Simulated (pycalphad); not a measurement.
CALPHAD calculation (pycalphad, COST 507 light-alloy database (1999)), 1 atm. The data set is of 1999 and partly superseded. Not assessed as a whole: an extrapolation from subsystems, which can miss ternary compounds. Amounts are mole fractions of atoms. Kinetics are ignored, which matters at the lower temperatures.

**Question.** Give the equilibrium state of Al-0.4028Mg-4.83Cu-0.1207Fe (wt.%) at 875 K.

**Answer.** fcc, fraction 0.842, with 0.29 Mg, 2.1 Cu, 0.02 Fe wt.%; liquid, fraction 0.157, with 0.94 Mg, 18.1 Cu, 0.24 Fe wt.%; AL13FE4, fraction 0.001, with no Mg, no Cu, 39.1 Fe wt.%.

**Question.** Give the equilibrium state of Al-0.4028Mg-4.83Cu-0.1207Fe (wt.%) at 350 K.

**Answer.** fcc, fraction 0.930, with 0.02 Mg, 0.01 Cu, <0.01 Fe wt.%; ALCU_THETA, fraction 0.050, with no Mg, 54.1 Cu, no Fe wt.%; SPHASE, fraction 0.018, with 17.1 Mg, 44.8 Cu, no Fe wt.%; AL13FE4, fraction 0.003, with no Mg, no Cu, 38.9 Fe wt.%.

Database names, with the compositions (at.%) that they take in these runs: AL13FE4: Al 76 Fe 24; ALCU_THETA: Al 67 Cu 32; SPHASE: Al 50 Mg 25 Cu 25. An entry "none" or "no" means that the model of the phase leaves that element out.
